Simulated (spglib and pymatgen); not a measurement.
```cif
data_Ba12Ir8La4O36
_chemical_formula_sum 'Ba12 La4 Ir8 O36'
_space_group_name_H-M_alt 'C2/c'
_space_group_IT_number 15
_space_group_name_Hall '-C 2yc'
_cell_length_a 6.02492
_cell_length_b 10.42754
_cell_length_c 15.16986
_cell_angle_alpha 90.000
_cell_angle_beta 90.731
_cell_angle_gamma 90.000
loop_
_atom_site_label
_atom_site_type_symbol
_atom_site_symmetry_multiplicity
_atom_site_Wyckoff_symbol
_atom_site_fract_x
_atom_site_fract_y
_atom_site_fract_z
_atom_site_occupancy
Ba1 Ba 8 f 0.00290 0.33320 0.10220 1
Ba2 Ba 4 e 0.00000 0.00090 0.75000 1
La1 La 4 a 0.00000 0.00000 0.00000 1
Ir1 Ir 8 f 0.50660 0.16700 0.16700 1
O1 O 8 f 0.01440 0.17710 0.59390 1
O2 O 8 f 0.26260 0.24450 0.24580 1
O3 O 8 f 0.28200 0.09190 0.08700 1
O4 O 8 f 0.25470 0.09020 0.40320 1
O5 O 4 e 0.00000 0.50900 0.25000 1
```

### Question
Compute the powder pattern for Cu Kα radiation (λ = 1.54184 Å).

### Answer
Simulated powder pattern, Cu Kα, λ = 1.54184 Å (kinematic, ideal powder, no thermal factors, no anomalous dispersion; the 30 strongest lines at most, above 1 %, up to 2θ = 90°):

| 2θ (°) | d (Å) | I/Imax (%) | hkl |
|---|---|---|---|
| 11.67 | 7.584 | 8.9 | (002) |
| 17.92 | 4.950 | 13 | (-1 1 1) |
| 17.99 | 4.931 | 13 | (021) |
| 18.04 | 4.916 | 14 | (111) |
| 24.38 | 3.651 | 6.5 | (-1 1 3) |
| 24.53 | 3.630 | 7.3 | (023) |
| 24.66 | 3.611 | 8.5 | (113) |
| 28.96 | 3.084 | 30 | (-1 1 4) |
| 29.12 | 3.067 | 29 | (024) |
| 29.27 | 3.051 | 26 | (114) |
| 29.66 | 3.012 | 50 | (200) |
| 29.67 | 3.011 | 100 | (130) |
| 34.02 | 2.635 | 6.4 | (-1 1 5) |
| 34.20 | 2.622 | 6.1 | (025) |
| 34.36 | 2.610 | 6.0 | (115) |
| 39.03 | 2.308 | 6.5 | (223) |
| 41.82 | 2.160 | 16 | (-2 2 4) |
| 42.06 | 2.148 | 16 | (044) |
| 42.27 | 2.138 | 15 | (224) |
| 45.13 | 2.009 | 9.4 | (-1 1 7) |
| 45.32 | 2.001 | 10 | (027) |
| 45.50 | 1.993 | 11 | (117) |
| 52.64 | 1.739 | 20 | (330) |
| 52.67 | 1.738 | 10 | (060) |
| 54.78 | 1.676 | 7.2 | (-2 2 7) |
| 55.11 | 1.666 | 7.7 | (047) |
| 55.42 | 1.658 | 8.2 | (227) |
| 61.58 | 1.506 | 8.7 | (400) |
| 61.61 | 1.505 | 18 | (260) |
| 85.25 | 1.138 | 6.9 | (530)+(374) |

Structure: Materials Project mp-561089, relaxed with DFT. (spglib and pymatgen; tolerance 0.01 Å.)
